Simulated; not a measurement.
## Worked example: self-consistent single point of a sheet of PtS₂ (3 atoms in the cell) in the unnamed code

Level of theory: revPBE, default PAW files made with PBE (plane waves; the unnamed code).

Input:

Input for a build of the unnamed code from before 0.2:
```yaml
crystal:
  lattice:
    - [3.40348500, 0.00000000, 0.00000000]
    - [-1.70174300, 2.94750400, 0.00000000]
    - [0.00000000, 0.00000000, 16.79262400]
  atoms:
    - { symbol: Pt, position_ang: [0.00000000, 0.00000000, 8.39631200] }
    - { symbol: S, position_ang: [-0.00000204, 1.96500365, 9.79261869] }
    - { symbol: S, position_ang: [1.70174404, 0.98250035, 7.00000531] }
basis:
  ecutwfc: 420.0
kpoints:
  mp_grid: { grid: [9, 9, 1] }
hamiltonian:
  xc: revpbe
  pseudopotentials: { kind: paw }
scf:
  occupations: { method: fermi_dirac, width: 0.136 }
output:
  forces: true
  eigenvalues: true
  stress: true
```

The program printed (abridged):

```
WARN the atoms were moved onto the symmetric positions of the space group found under crystal.symmetry.tolerance 1.0e-5 (fractional …
scf.n_bands auto-derived: 20 (N_el = 30.0; filled up to band 15; 19 by the electrons, moments and atoms)
Pseudopotentials: kind: paw
Pseudopotential: Pt, paw, valence charge 18
Pseudopotential: S, paw, valence charge 6
Crystal: 3 atoms, lattice volume = 168.460 Å³
Basis set: ecut = 420 eV, 3321 PW (Γ), exchange–correlation on 48×48×240 points (8 copies of the dense FFT grid, shifted against one another)
Bands: 20, of which v1, the nominal top of the filled ones, is band 15 counted from 1 (14 counted from 0)
Symmetry: 12 space group operations
Space group: P-3m1 (ITA 164), of the structure as read, at distance tolerance 5.5e-5 Å
k-points: 12 of 81
PAW frozen core: Pt, regenerated for the run's functional, and the local potential with it
PAW frozen core: S, regenerated for the run's functional, and the local potential with it
Initial density: superposition of atomic densities (neutral atoms: chi_scale 0, normalization atom), corrected by the library's trained network
Initial wavefunctions: pseudopotential atomic-orbital guess
Eigensolver: davidson
Functional: x = revpbe(κ = 1.245, μ = 0.2195149727645171), c = pbe(β = 0.06672455060314922)
SCF iter   1: F=—  HF=-14342.818723 eV  |F-HF|=—  |Δ(HF+E_count)|=         —  Δρ=2.29e-3  dr2=8.05e-3  ethr=1.77e-3  ⟨swp⟩=8.5  Hψ=1530  notcnv=0
all-band conjugate gradients solve this SCF's bands
preconditioner: auto → none
SCF iter   2: F=—  HF=-14342.820806 eV  |F-HF|=—  |Δ(HF+E_count)|=   2.08e-3  Δρ=2.08e-3  dr2=1.05e-2  ethr=2.68e-5  ⟨swp⟩=2.7  Hψ=562  notcnv=0
SCF iter   3: F=—  HF=-14342.819715 eV  |F-HF|=—  |Δ(HF+E_count)|=   1.09e-3  Δρ=9.08e-4  dr2=2.08e-3  ethr=2.68e-5  ⟨swp⟩=2.1  Hψ=346  notcnv=0
SCF iter   4: F=—  HF=-14342.819726 eV  |F-HF|=—  |Δ(HF+E_count)|=   1.12e-5  Δρ=3.05e-4  dr2=1.03e-4  ethr=6.94e-6  ⟨swp⟩=1.9  Hψ=269  notcnv=0
SCF iter   5: F=—  HF=-14342.819766 eV  |F-HF|=—  |Δ(HF+E_count)|=   4.01e-5  Δρ=7.72e-5  dr2=3.74e-6  ethr=3.44e-7  ⟨swp⟩=2.0  Hψ=356  notcnv=0
SCF iter   6: F=—  HF=-14342.819745 eV  |F-HF|=—  |Δ(HF+E_count)|=   2.14e-5  Δρ=1.89e-5  dr2=2.33e-7  ethr=1.25e-8  ⟨swp⟩=2.0  Hψ=374  notcnv=0
SCF iter   7: F=-14342.819745 eV  HF=-14342.819745 eV  |F-HF|=1.07e-8  |Δ(HF+E_count)|=   7.31e-7  Δρ=2.85e-6  dr2=1.18e-8  ethr=3.33e-10  ⟨swp⟩=9.8  Hψ=1335  notcnv=0
SCF 1 converged in 7 iterations: F = -14342.819745 eV  dr2 = 1.18e-8
SCF converged after 7 iterations
Free energy (F): -14342.819745 eV
Harris-Foulkes:  -14342.819745 eV  (|F-HF|=1.07e-8)
Internal energy: -14342.815666 eV  (E = F + TS)
E sigma→0 (E₀):  -14342.817706 eV
Entropy (-TS):   -0.004079 eV (-1.360 meV/atom)
Fermi energy:    0.091312 eV
--- Per-component energies (eV) ---
  E_band       = -640.606101
  E_kinetic    = 849.006284
  E_local      = -16578.617982  (includes V_loc(G=0)·N_el)
  E_nonlocal   = 254.439467
  E_hartree    = 7803.890102
  E_xc         = -455.847567
  E_vxc        = -476.663689  (∫ρ·V_xc dr)
  E_paw        = -10668.194714  (= ΣΔE_a)
  E_vpaw       = -296.542781  (= ΣTr[D̂ρ^β])
  E_aug_tail   = 0.000203  (compensation charges beyond the density's cutoff)
  E_ewald      = 4452.590582
  E_core_change = -0.082042  (= ΣΔE_core)
  E_smearing   = -0.004079  (= −TS)
  E_closure    = -0.000000  (closes the sum)
  Σ components = -14342.819745   (vs F -14342.819745, Δ=0.00e0)
--- Forces (eV/Å), atoms counted from 1 ---
  atom   1  Pt    -0.00000000    -0.00000000     0.00000000
  atom   2  S      0.00000000    -0.00000000    -0.71427023
  atom   3  S     -0.00000000     0.00000000     0.71427023
  max |Σ_I F_I| component: 1.16e-18 eV/Å
--- Stress (GPa, compression-positive) ---
        2.514592      -0.000000       0.000000
       -0.000000       2.514592       0.000000
        0.000000       0.000000      -1.896999
  P = ⅓ Tr σ = 1.0441 GPa (10.441 kbar)
  The stress holds the Pulay correction. Without it, at fixed plane waves, as pw.x and ABINIT print it: P = 1.0334 GPa
--- Band table (eV; the first three rows and the last of 12) ---
  k-point 0: bands = ["-99.2753", "-53.5530", "-53.4440", "-53.4440", "-14.7991", "-13.0679", "-6.4370", "-5.8498", "-5.8498", "-3.6030", "-3.6030", "-2.1488", "-1.9932", "-0.7302", "-0.7302", "2.2295", "2.2295", "4.4428", "4.9708", "5.6698"]
  k-point 1: bands = ["-99.2752", "-53.5525", "-53.4481", "-53.4451", "-14.6337", "-13.0545", "-6.2650", "-5.9381", "-5.7681", "-3.8606", "-3.7063", "-2.4761", "-1.7646", "-0.7986", "-0.6643", "1.5889", "2.0647", "4.7586", "5.1865", "5.9942"]
  k-point 2: bands = ["-99.2750", "-53.5511", "-53.4584", "-53.4477", "-14.1772", "-13.0194", "-6.1115", "-5.7200", "-5.6132", "-4.7479", "-3.7918", "-2.9301", "-1.6176", "-0.9439", "-0.7377", "0.9303", "1.8571", "5.4744", "5.7144", "6.2810"]
  k-point 11: bands = ["-99.2744", "-53.5477", "-53.4685", "-53.4685", "-12.8251", "-12.8251", "-6.1043", "-5.9667", "-5.9667", "-4.3876", "-4.3876", "-3.4533", "-2.8733", "-1.4028", "-1.4028", "1.2517", "1.2517", "5.5005", "7.7705", "7.7705"]
```

The run converged in 7 iterations.

The starting cell was generated: these elements placed on a structure prototype, without a prior relaxation; it need not be a known phase or ordering of this composition. Its lattice was rescaled in the plane by a random factor within 2.5 % of one. Spin-orbit coupling is off.
